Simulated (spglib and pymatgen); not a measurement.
## LiNbGeO$_{5}$ in Pnma

Space group Pnma (No. 62); a = 7.822 Å, b = 6.739 Å, c = 7.524 Å, α = β = γ = 90.00°

| atom | site | symmetry | x | y | z |
|---|---|---|---|---|---|
| Li | 4a | -1 | 0.0000 | 0.0000 | 0.0000 |
| Nb | 4c | .m. | 0.1626 | 0.2500 | 0.7268 |
| Ge | 4c | .m. | 0.3691 | 0.2500 | 0.1343 |
| O | 8d | 1 | 0.3757 | 0.0409 | 0.2702 |
| O | 4c | .m. | 0.1132 | 0.7500 | 0.1606 |
| O | 4c | .m. | 0.0553 | 0.2500 | 0.4971 |
| O | 4c | .m. | 0.1848 | 0.2500 | 0.0022 |

### Question
What layers does a cut along (010) meet, and what is the surface unit cell?

### Answer
Surface mesh 7.524 Å × 7.822 Å, angle 90.0°, area 58.85 Å². The stacking repeats (up to a lateral shift) every 6.739 Å. Layers (atoms within 0.1 Å grouped), per mesh:

```json
[
 {"layer": "1", "height (Å)": "0.00", "atoms": "Ge2 Nb2 O6", "formal charge": "+6", "gap to next (Å)": "1.41"},
 {"layer": "2", "height (Å)": "1.41", "atoms": "O2", "formal charge": "-4", "gap to next (Å)": "0.28"},
 {"layer": "3", "height (Å)": "1.68", "atoms": "Li2", "formal charge": "+2", "gap to next (Å)": "0.28"},
 {"layer": "4", "height (Å)": "1.96", "atoms": "O2", "formal charge": "-4", "gap to next (Å)": "1.41"},
 {"layer": "5", "height (Å)": "3.37", "atoms": "Ge2 Nb2 O6", "formal charge": "+6", "gap to next (Å)": "1.41"},
 {"layer": "6", "height (Å)": "4.78", "atoms": "O2", "formal charge": "-4", "gap to next (Å)": "0.28"},
 {"layer": "7", "height (Å)": "5.05", "atoms": "Li2", "formal charge": "+2", "gap to next (Å)": "0.28"},
 {"layer": "8", "height (Å)": "5.33", "atoms": "O2", "formal charge": "-4", "gap to next (Å)": "1.41"}
]
```

With formal charges Li +1, Nb +5, Ge +4, O -2: every repeat unit of whole layers carries a dipole, Tasker type III (polar); the ideal cut needs charge compensation.

Coordinates from mp-6456 of the Materials Project (computed, not measured). Worked out with spglib and pymatgen to 0.01 Å.
